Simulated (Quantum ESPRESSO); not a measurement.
Worked example: self-consistent single point of TiO2 (P1, 6 atoms in the cell) in Quantum ESPRESSO

Method of the run: LDA (PZ), GBRV 1.5 ultrasoft (LDA) pseudopotentials (plane waves; Quantum ESPRESSO).

This input was run:

```fortran
&control
  calculation = 'scf'
  prefix = 'scf'
  outdir = './tmp/'
  pseudo_dir = './'
  tprnfor = .true.
  tstress = .true.
/
&system
  ibrav = 0
  nat = 6
  ntyp = 2
  ecutwfc = 50
  ecutrho = 400
  occupations = 'fixed'
  nbnd = 28
/
&electrons
  conv_thr = 1e-10
  mixing_beta = 0.3
/
ATOMIC_SPECIES
Ti    47.8670  ti_lda_v1.4.uspp.F.UPF
O     15.9990  o_lda_v1.2.uspp.F.UPF
ATOMIC_POSITIONS crystal
Ti   -0.001626000   -0.010051000   -0.008752000
Ti    0.747876000    0.258817000    0.505613000
O     0.963568000    0.464849000    0.514799000
O     0.212939000    0.207504000    0.006333000
O     0.795042000    0.792448000   -0.004743000
O     0.532201000    0.036433000    0.486749000
K_POINTS automatic
6 6 7  1 1 1
CELL_PARAMETERS angstrom
  -1.891270000     1.891270000     4.807510000
   1.891270000    -1.891270000     4.807510000
   1.891270000     1.891270000    -4.807510000
```

Output, abridged:

```
     G-vector sticks info
     --------------------
     sticks:   dense  smooth     PW     G-vecs:    dense   smooth      PW
     Sum        2933    1463    475                62693    22157    4119

     bravais-lattice index     =            0
     lattice parameter (alat)  =      10.3962  a.u.
     unit-cell volume          =     464.1773 (a.u.)^3
     number of atoms/cell      =            6
     number of atomic types    =            2
     number of electrons       =        48.00
     number of Kohn-Sham states=           28
     kinetic-energy cutoff     =      50.0000  Ry
     charge density cutoff     =     400.0000  Ry
     scf convergence threshold =      1.0E-10
     mixing beta               =       0.3000
     number of iterations used =            8  plain     mixing
     Exchange-correlation= SLA  PZ   NOGX NOGC
                           (   1   1   0   0   0   0   0)

     crystal axes: (cart. coord. in units of alat)
               a(1) = (  -0.343777   0.343777   0.873862 )
               a(2) = (   0.343777  -0.343777   0.873862 )
               a(3) = (   0.343777   0.343777  -0.873862 )

     reciprocal axes: (cart. coord. in units 2 pi/alat)
               b(1) = (  0.000000  1.454433  0.572173 )
               b(2) = (  1.454433  0.000000  0.572173 )
               b(3) = (  1.454433  1.454433  0.000000 )

     ./ti_lda_v1.4.uspp.F.UPF
     Pseudo is Ultrasoft + core correction, Zval = 12.0
     Using radial grid of  851 points,  6 beta functions with:
     Q(r) pseudized with  6 coefficients,  rinner =    1.000   1.000   1.000
                                                       1.000   1.000

     ./o_lda_v1.2.uspp.F.UPF
     Pseudo is Ultrasoft + core correction, Zval =  6.0
     Using radial grid of  737 points,  5 beta functions with:
     Q(r) pseudized with  8 coefficients,  rinner =    0.900   0.900   0.900
                                                       0.900   0.900

     atomic species   valence    mass     pseudopotential
     Ti               12.00    47.86700     Ti( 1.00)
     O                 6.00    15.99900     O ( 1.00)

     No symmetry found

   Cartesian axes

     site n.     atom                  positions (alat units)
         1        Ti     tau(   1) = (  -0.0059051  -0.0001124  -0.0025560  )
         2        Ti     tau(   2) = (   0.0056909   0.3419450   0.4378749  )
         3        O      tau(   3) = (   0.0055279   0.3484238   0.7983763  )
         4        O      tau(   4) = (   0.0003087   0.0040456   0.3618751  )
         5        O      tau(   5) = (  -0.0025223  -0.0007388   1.3913924  )
         6        O      tau(   6) = (  -0.0031005   0.3377664   0.0715562  )

     number of k points=   462

     Number of k-points >= 100: set verbosity='high' to print them.

     Dense  grid:    62693 G-vectors     FFT dimensions: (  72,  72,  72)

     Smooth grid:    22157 G-vectors     FFT dimensions: (  48,  48,  48)

     Initial potential from superposition of free atoms

     starting charge      45.9999, renormalised to      48.0000

     negative rho (up, down):  1.607E-03 0.000E+00

     Self-consistent Calculation

     iteration #  1     ecut=    50.00 Ry     beta= 0.30
     Davidson diagonalization with overlap
     ethr =  1.00E-02,  avg # of iterations =  2.0

     negative rho (up, down):  2.077E-03 0.000E+00

     total energy              =    -368.16616615 Ry
     estimated scf accuracy    <       1.17534917 Ry

     iteration #  2     ecut=    50.00 Ry     beta= 0.30
     Davidson diagonalization with overlap
     ethr =  2.45E-03,  avg # of iterations =  3.7

     negative rho (up, down):  1.913E-03 0.000E+00

     total energy              =    -368.41907571 Ry
     estimated scf accuracy    <       0.08745973 Ry

     iteration #  3     ecut=    50.00 Ry     beta= 0.30
     Davidson diagonalization with overlap
     ethr =  1.82E-04,  avg # of iterations =  3.1

     negative rho (up, down):  1.621E-03 0.000E+00

     total energy              =    -368.41828661 Ry
     estimated scf accuracy    <       0.02788399 Ry

   [... 13 blocks of this kind left out ...]

     iteration # 17     ecut=    50.00 Ry     beta= 0.30
     Davidson diagonalization with overlap
     ethr =  2.36E-12,  avg # of iterations =  3.7

     negative rho (up, down):  1.517E-03 0.000E+00

     total energy              =    -368.42593361 Ry
     estimated scf accuracy    <          2.6E-10 Ry

     iteration # 18     ecut=    50.00 Ry     beta= 0.30
     Davidson diagonalization with overlap
     ethr =  5.31E-13,  avg # of iterations =  2.7

     negative rho (up, down):  1.517E-03 0.000E+00

     End of self-consistent calculation

     Number of k-points >= 100: set verbosity='high' to print the bands.

     highest occupied, lowest unoccupied level (ev):     6.8114    8.9108

!    total energy              =    -368.42593361 Ry
     estimated scf accuracy    <          2.7E-12 Ry

     The total energy is the sum of the following terms:
     one-electron contribution =    -162.87266790 Ry
     hartree contribution      =     101.80626940 Ry
     xc contribution           =     -64.38520479 Ry
     ewald contribution        =    -242.97433031 Ry

     convergence has been achieved in  18 iterations

     negative rho (up, down):  1.517E-03 0.000E+00

     Forces acting on atoms (cartesian axes, Ry/au):

     atom    1 type  1   force =     0.00672666   -0.00151616    0.01212375
     atom    2 type  1   force =    -0.00507826    0.00181616   -0.00712555
     atom    3 type  2   force =    -0.02574384   -0.00714699   -0.00517140
     atom    4 type  2   force =    -0.00022123   -0.02043275   -0.00159780
     atom    5 type  2   force =     0.01818492    0.00083288   -0.01385858
     atom    6 type  2   force =     0.00613176    0.02644686    0.01562958

     Total force =     0.054220     Total SCF correction =     0.000002

     negative rho (up, down):  1.517E-03 0.000E+00
          total   stress  (Ry/bohr**3)                   (kbar)     P=      -68.17
  -0.00036858   0.00000308  -0.00002979          -54.22        0.45       -4.38
   0.00000308  -0.00056835  -0.00006205            0.45      -83.61       -9.13
  -0.00002979  -0.00006205  -0.00045325           -4.38       -9.13      -66.68

   JOB DONE.
```

The run converged in 18 iterations.

The starting cell comes from a database of computed structures (which also holds hypothetical and non-ambient phases and stackings), without a prior relaxation at this level. Its atoms were displaced at random from the sites of space group no. 141. With a pressure of about -7 GPa the cell is away from its equilibrium volume at this level. The shifted mesh does not hold Γ, so a gap read on it misses any band edge there.

Cost on one core of a shared machine: roughly 30 min.
